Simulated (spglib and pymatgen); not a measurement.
```cif
data_Br12Cd4Tl4
_chemical_formula_sum 'Tl4 Cd4 Br12'
_space_group_name_H-M_alt 'Pnma'
_space_group_IT_number 62
_space_group_name_Hall '-P 2ac 2n'
_cell_length_a 9.48408
_cell_length_b 4.16633
_cell_length_c 15.49770
_cell_angle_alpha 90.000
_cell_angle_beta 90.000
_cell_angle_gamma 90.000
loop_
_atom_site_label
_atom_site_type_symbol
_atom_site_symmetry_multiplicity
_atom_site_Wyckoff_symbol
_atom_site_fract_x
_atom_site_fract_y
_atom_site_fract_z
_atom_site_occupancy
Tl1 Tl 4 c 0.06085 0.75000 0.32296 1
Cd1 Cd 4 c 0.16791 0.25000 0.05501 1
Br1 Br 4 c 0.02224 0.25000 0.89615 1
Br2 Br 4 c 0.16504 0.25000 0.49268 1
Br3 Br 4 c 0.28797 0.25000 0.21282 1
```

### Question
List the strongest reflections for Cu Kα1 radiation (λ = 1.54056 Å).

### Answer
Simulated powder pattern, Cu Kα1, λ = 1.54056 Å (kinematic, ideal powder, no thermal factors, no anomalous dispersion; the 30 strongest lines at most, above 1 %, up to 2θ = 90°):

```csv
2θ (°),I/Imax (%),hkl
19.55,40,(103)
19.56,21,(201)
22.07,15,(011)
24.01,15,(111)
26.01,15,(112)
29.08,30,(113)
29.08,100,(211)
29.75,26,(204)
30.31,51,(105)
30.51,26,(302)
30.78,87,(212)
32.92,25,(114)
36.09,36,(015)
36.66,16,(304)
38.37,11,(401)
39.79,15,(313)
41.89,13,(403)
42.22,11,(116)
42.79,32,(314)
43.40,36,(020)
43.90,15,(410)
45.16,13,(207)
47.44,16,(117)
48.02,13,(123)+(221)
53.85,20,(125)
53.98,11,(322)
57.13,13,(416)
61.25,11,(309)
70.91,10,(231)+(133)
78.02,11,(329)
```

Coordinates from mp-28219 of the Materials Project (computed, not measured). Analysis: spglib and pymatgen, 0.01 Å.
